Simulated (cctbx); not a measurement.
## Accept or mend?

Cell a = 8.5250 Å, b = 5.1200 Å, c = 8.7510 Å, α = 90.00°, β = 90.00°, γ = 90.00°; space group Amm2 (no. 38).

The data are simulated with cctbx, not measured: synchrotron X-rays, λ = 0.7749 Å, to d = 0.75 Å, 50 % of the full sphere, strongest reflection 20000 counts, noise from counting, a 4 % proportional error and a noise floor of 8 counts (s.d.); no absorption, and some extinction, which the refinements don't model.

An anisotropic refinement with weights 1/σ² prints:

```text
Rint 0.031, 492 unique reflections to 0.75 A
cycle     R1     wR2    GooF  max shift (A)
   1  0.0604  0.1894   4.341   0.01477
   2  0.0312  0.0991   2.271   0.00014
final R1 0.0312 wR2 0.0991 GooF 2.271  parameters 38  data/parameter 12.9
atom        x        y        z      Ueq    occ   su(xyz)  su(Uiso or U11)
Ru1    0.00000  0.50000  0.66327   0.0032  1.000  0.00021  0.0007
Ru2    0.00000  0.73762  0.91443   0.0047  1.000  0.00028  0.0005
Zr1    0.50000  0.50000  0.33911  -0.0009  1.000  0.00021  0.0008  NPD
Ru3    0.69181  0.50000  0.83268   0.0113  1.000  0.00020  0.0007
Zr2    0.82113  0.50000  0.16240   0.0053  1.000  0.00018  0.0006
Al1    0.50000  0.25695  0.08198   0.0104  1.000  0.00120  0.0025
Al2    0.76930  0.50000  0.49574   0.0067  1.000  0.00079  0.0024
difference map: max 2.02 min -2.36 rms 0.44
Q1    0.5000  0.0000  0.7966    2    2.10  0.37 A from Zr1
Q2    0.4544  0.0000  0.8537    4    1.86  0.41 A from Zr1
Q3    0.0000  0.0000  0.1953    2    1.31  0.28 A from Ru1
Q4    0.0000  0.2423  0.6515    4    1.26  1.32 A from Ru1
Q5    0.3638  0.1731  0.8167    8    1.16  1.47 A from Zr1
Q6    0.0569  0.0000  0.1518    4    1.13  0.50 A from Ru1
```

**Question.** Can this result stand? If not, what is the likely fault?

Mend it. The fault: elements exchanged: Ru3 is Zr and Zr1 is Ru. Against the right model at the same level, R1 goes from 0.0207 to 0.0312 and GooF from 1.08 to 2.27, U of Zr1 shrinks from 0.0059 to -0.0009 Å², U of Ru3 swells from 0.0060 to 0.0113 Å² and Zr1 goes non-positive-definite. Ru3 has 4 electrons too many and its U swells to shed them, as expected; Zr1 has 4 electrons too few and its U shrinks to make up, as expected.

The compound is ZrAlRu. The right model at the same level gives:

```text
Rint 0.031, 492 unique reflections to 0.75 A
cycle     R1     wR2    GooF  max shift (A)
   1  0.0214  0.0497   1.139   0.00397
   2  0.0207  0.0472   1.082   0.00000
final R1 0.0207 wR2 0.0472 GooF 1.082  parameters 38  data/parameter 12.9
atom        x        y        z      Ueq    occ   su(xyz)  su(Uiso or U11)
Ru1    0.00000  0.50000  0.66337   0.0043  1.000  0.00010  0.0004
Ru2    0.00000  0.73707  0.91441   0.0057  1.000  0.00013  0.0002
Ru3    0.50000  0.50000  0.33916   0.0059  1.000  0.00009  0.0004
Zr1    0.69165  0.50000  0.83266   0.0060  1.000  0.00010  0.0003
Zr2    0.82089  0.50000  0.16216   0.0063  1.000  0.00009  0.0003
Al1    0.50000  0.25659  0.08225   0.0114  1.000  0.00057  0.0011
Al2    0.76809  0.50000  0.49622   0.0083  1.000  0.00038  0.0012
Flack x: 0.04(10)
Hooft y: -0.062(95)  Bijvoet pairs: 203
difference map: max 0.90 min -1.43 rms 0.30
Q1    0.1205  0.0000  0.4068    4    0.94  1.59 A from Ru2
Q2    0.3367  0.0000  0.2349    4    0.81  0.89 A from Zr1
Q3    0.0000  0.2365  0.6559    4    0.81  1.35 A from Ru1
Q4    0.1153  0.2078  0.1807    8    0.79  1.46 A from Ru1
Q5    0.1063  0.0000  0.5957    4    0.79  0.85 A from Zr2
Q6    0.3627  0.2088  0.8240    8    0.79  1.56 A from Zr1
```

The model is made up (kin elements in a known structure type, no relaxation), so it says nothing on whether the phase exists.

Wall times of the underlying runs (cctbx, ZrAlRu), all on 1 thread of Arm Neoverse V2, shared host:

| run | wall time |
| --- | --- |
| refinement | 0.41 s |
| refinement (altered settings) | 0.41 s |

[Middle refinement cycles are left out of these outputs.]

[Logs are printed without paths, hosts, clocks, repeated set-up lines and the standing remarks that a program may print on its own settings, such as how far it seeks lower states.]
